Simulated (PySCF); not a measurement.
p-xylylene (C₈H₈), SMILES C=c1ccc(=C)cc1. Heavy atoms are numbered as in [CH2:1]=[c:2]1[cH:3][cH:4][c:5](=[CH2:6])[cH:7][cH:8]1. Hydrogens are named by the atom that carries them.

Geometry: B3LYP-D3(BJ)/def2-SVP.

Computed with PBE0/pcSseg-1 (PySCF).

GIAO shieldings, no solvent; atoms alike by connectivity are averaged. δ = σ(ref) − σ: ¹³C against TMS (σ = 186.3 ppm); ¹H against TMS (σ = 31.56 ppm), references at their B3LYP-D3(BJ)/def2-TZVP geometries, non-relativistic.

**Question.** Estimate the chemical shifts. (The exact figures need the calculation; the answer reports its results.)

**Answer.** 
```csv
nucleus,atoms,count,δ (ppm)
¹³C,C2,2,148.7
¹³C,C3 (CH),4,138.4
¹³C,C1 (CH2),2,124.7
¹H,H on C3,4,6.74
¹H,H on C1,4,5.54
```
